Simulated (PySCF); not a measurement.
Gas-phase reaction: CH₃NH₂ + 2 C₂H₃ (vinyl) ⇌ CH₂NH + C₄H₈ (isobutene)

Energies from PySCF, thermal terms from the rigid-rotor harmonic-oscillator model, ideal gas at 1 bar. † marks an energy on the PBE0/def2-TZVP geometry and frequencies; other levels use their own. Open shells (unrestricted): C₂H₃ (vinyl) (multiplicity 2); the rest are closed-shell singlets. CH₂NH: computed as isolated molecules; such fragments, hydroxides, amides, oligomers or adducts are transient or little studied in the gas. The harmonic model lacks anharmonicity and excited electronic states, which grow with temperature; levels with a mode under 35 cm⁻¹ are left out. Internal rotation in CH₃NH₂, C₄H₈ (isobutene) is treated as a harmonic vibration of one conformer, which makes the entropy rough.

| level | ΔE electronic, kJ | ΔH°(298 K), kJ | ΔS°(298 K), J/K | ΔG°(1600 K), kJ |
|---|---|---|---|---|
| BLYP/def2-TZVP† | -481 | -460 | -191 | -152 |
| PBE/def2-SVP | -528 | -507 | -191 | -200 |
| PBE0/def2-QZVP† | -505 | -484 | -191 | -176 |
| PBE0/def2-SVP† | -525 | -504 | -191 | -196 |
| PBE0/def2-TZVP | -509 | -488 | -191 | -180 |
| r2SCAN/def2-TZVP† | -489 | -468 | -191 | -160 |
| ωB97X-V/def2-TZVP† | -529 | -508 | -191 | -201 |
ΔH° is lowest at ωB97X-V/def2-TZVP† and highest at BLYP/def2-TZVP†. No reference value is set beside these.
